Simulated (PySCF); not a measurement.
Gas-phase reaction: 3 GeH2 + 2 H = Ge3H8

Energies from PySCF, thermal terms from the rigid-rotor harmonic-oscillator model, ideal gas at 1 bar. † marks an energy on the PBE0/def2-TZVP geometry and frequencies; other levels use their own. MP2 freezes the core. 6-31G* has spherical d functions here. Open shells (unrestricted): H (multiplicity 2); the rest are closed-shell singlets. B3LYP is the form with VWN-RPA correlation. Ge: all electrons, no relativistic terms. GeH2: computed as isolated molecules; such fragments, hydroxides, amides, oligomers or adducts are transient or little studied in the gas. MP2 isn't extrapolated to the basis-set limit; its ΔH°(298 K) is -981.1 kJ in def2-SVP and -1025.8 kJ in def2-TZVPP. The harmonic model lacks anharmonicity and excited electronic states, which grow with temperature; levels with a mode under 35 cm⁻¹ are left out. Internal rotation in Ge3H8 is treated as a harmonic vibration of one conformer, which makes the entropy rough.

| level | ΔE electronic, kJ | ΔH°(298 K), kJ | ΔS°(298 K), J/K | ΔG°(1800 K), kJ |
|---|---|---|---|---|
| B3LYP/6-31G* | -977 | -919 | -502 | -27 |
| MP2/def2-SVP† | -1040 | -981 | -504 | -85 |
| PBE0/def2-QZVP† | -1046 | -987 | -504 | -91 |
| r2SCAN/def2-TZVP† | -1083 | -1024 | -504 | -128 |
| LDA/def2-TZVP† | -1177 | -1117 | -504 | -221 |
| ωB97X-V/def2-TZVP† | -1061 | -1001 | -504 | -105 |
ΔH° is lowest at LDA/def2-TZVP† and highest at B3LYP/6-31G*. No reference value is set beside these.
